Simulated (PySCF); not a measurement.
Gas-phase reaction: SiBr4 + H2 = SiHBr3 + HBr

Computed with PySCF (xtb for GFN2) and rigid-rotor harmonic-oscillator thermochemistry at 1 bar. The comparison is the NASA 1993 polynomial table, which mixes measured and estimated data. † marks an energy on the PBE0/def2-TZVP geometry and frequencies; other levels use their own. MP2 freezes the core. 6-31G* has spherical d functions here. All species are closed-shell singlets. Br: all electrons, no relativistic terms. MP2 isn't extrapolated to the basis-set limit. The table's entry may be an old estimate for SiBr4, SiHBr3 (not checked at source).

| level | ΔH°(298 K), kJ |
|---|---|
| table | 76.1 |
| GFN2-xTB | -14.8 |
| HF/6-31G* | ? |
| MP2/def2-TZVPP† | ? |
| PBE0/def2-TZVP | 62.6 |
| LDA/def2-TZVP† | ? |
| ωB97M-V/def2-TZVP† | 69.9 |

Q: What belongs in the gaps?

A: 
- HF/6-31G*, ΔH°(298 K), kJ: 39.5
- MP2/def2-TZVPP†, ΔH°(298 K), kJ: 77.7
- LDA/def2-TZVP†, ΔH°(298 K), kJ: 68.5
